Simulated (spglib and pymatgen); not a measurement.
Space group R3c, hexagonal axes (No. 161); a = b = 8.178 Å, c = 20.330 Å, α = β = 90.00°, γ = 120.00°

```csv
atom,site,symmetry,x,y,z
In,6a,3.,0.0000,0.0000,0.2058
Sn,6a,3.,0.0000,0.0000,0.0027
Br,18b,1,0.0538,0.3039,0.0877
```

### Question
List all atoms of the conventional cell.

### Answer
30 atoms, in fractional coordinates:

```json
[
 {"atom": "In", "x": "0.0000", "y": "0.0000", "z": "0.2058"},
 {"atom": "In", "x": "0.0000", "y": "0.0000", "z": "0.7058"},
 {"atom": "In", "x": "0.3333", "y": "0.6667", "z": "0.3725"},
 {"atom": "In", "x": "0.3333", "y": "0.6667", "z": "0.8725"},
 {"atom": "In", "x": "0.6667", "y": "0.3333", "z": "0.0391"},
 {"atom": "In", "x": "0.6667", "y": "0.3333", "z": "0.5391"},
 {"atom": "Sn", "x": "0.0000", "y": "0.0000", "z": "0.0027"},
 {"atom": "Sn", "x": "0.0000", "y": "0.0000", "z": "0.5027"},
 {"atom": "Sn", "x": "0.3333", "y": "0.6667", "z": "0.1694"},
 {"atom": "Sn", "x": "0.3333", "y": "0.6667", "z": "0.6694"},
 {"atom": "Sn", "x": "0.6667", "y": "0.3333", "z": "0.3360"},
 {"atom": "Sn", "x": "0.6667", "y": "0.3333", "z": "0.8360"},
 {"atom": "Br", "x": "0.0294", "y": "0.4166", "z": "0.7544"},
 {"atom": "Br", "x": "0.0294", "y": "0.6129", "z": "0.2544"},
 {"atom": "Br", "x": "0.0538", "y": "0.3039", "z": "0.0877"},
 {"atom": "Br", "x": "0.0538", "y": "0.7499", "z": "0.5877"},
 {"atom": "Br", "x": "0.2501", "y": "0.3039", "z": "0.5877"},
 {"atom": "Br", "x": "0.2501", "y": "0.9462", "z": "0.0877"},
 {"atom": "Br", "x": "0.3628", "y": "0.0832", "z": "0.4210"},
 {"atom": "Br", "x": "0.3628", "y": "0.2795", "z": "0.9210"},
 {"atom": "Br", "x": "0.3871", "y": "0.4166", "z": "0.2544"},
 {"atom": "Br", "x": "0.3871", "y": "0.9706", "z": "0.7544"},
 {"atom": "Br", "x": "0.5834", "y": "0.6129", "z": "0.7544"},
 {"atom": "Br", "x": "0.5834", "y": "0.9706", "z": "0.2544"},
 {"atom": "Br", "x": "0.6961", "y": "0.7499", "z": "0.0877"},
 {"atom": "Br", "x": "0.6961", "y": "0.9462", "z": "0.5877"},
 {"atom": "Br", "x": "0.7205", "y": "0.0832", "z": "0.9210"},
 {"atom": "Br", "x": "0.7205", "y": "0.6372", "z": "0.4210"},
 {"atom": "Br", "x": "0.9168", "y": "0.2795", "z": "0.4210"},
 {"atom": "Br", "x": "0.9168", "y": "0.6372", "z": "0.9210"}
]
```

Structure: Materials Project mp-998555, relaxed with DFT. Analysis: spglib and pymatgen, 0.01 Å.
